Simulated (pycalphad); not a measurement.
An equivalent pycalphad script:

```python
from pycalphad import Database, equilibrium, calculate, variables as v
import numpy as np
db = Database('COST507.tdb')
comps = ['AL', 'FE', 'MN', 'VA']
phases = ['AL11MN4', 'AL12MN', 'AL13FE4', 'AL2FE', 'AL4MN', 'AL5FE2', 'AL5FE4', 'AL6MN', 'AL8MN5_D810', 'BCC_B2', 'CBCC_A12', 'CUB_A13', 'FCC_A1', 'HCP_A3', 'LIQUID']
eq = equilibrium(db, comps, phases, {v.X('FE'): 0.0138, v.X('MN'): 0.0032, v.T: np.arange(1850, 499, -75), v.P: 101325, v.N: 1}, output=['HM', 'SM'])
```

Computed with pycalphad from the COST 507 light-alloy database (1999), at 1 atm. These are 1990s assessments: newer ones move some temperatures and phases. Amounts are mole fractions of atoms. Diffusion is slow at the low end, where real alloys seldom reach equilibrium.

Results at three of the temperatures:

```
T = 1550.00 K, P = 101325 Pa, N = 1 mol of atoms
G = -89287 J/mol, H = 47082 J/mol, S = 87.98 J/(mol K)  (SER reference)
chemical potentials (J/mol): Al -87509, Fe -192250, Mn -191570
phase             fraction      x(Al)      x(Fe)      x(Mn)
LIQUID              1.0000     0.9830     0.0138     0.0032
```

```
T = 1250.00 K, P = 101325 Pa, N = 1 mol of atoms
G = -63885 J/mol, H = 37520 J/mol, S = 81.12 J/(mol K)  (SER reference)
chemical potentials (J/mol): Al -62195, Fe -162560, Mn -157619
phase             fraction      x(Al)      x(Fe)      x(Mn)
LIQUID              1.0000     0.9830     0.0138     0.0032
```

```
T = 1100.00 K, P = 101325 Pa, N = 1 mol of atoms
G = -52015 J/mol, H = 32748 J/mol, S = 77.06 J/(mol K)  (SER reference)
chemical potentials (J/mol): Al -50366, Fe -148658, Mn -141774
phase             fraction      x(Al)      x(Fe)      x(Mn)
LIQUID              1.0000     0.9830     0.0138     0.0032
```

Changes of the phase set, refined by bisection:

| T (°C) | phases above | phases below |
|---|---|---|
| 714.8 | liquid | AL13FE4 + liquid |
| 654.3 | AL13FE4 + liquid | AL13FE4 + fcc |
| 640.7 | AL13FE4 + fcc | AL13FE4 + AL6MN + fcc |

Database names, with the compositions (at.%) that they take in these runs: AL13FE4: Al 76 Fe 21-23 Mn 1; AL6MN: Al 86 Fe 8-10 Mn 4-6.
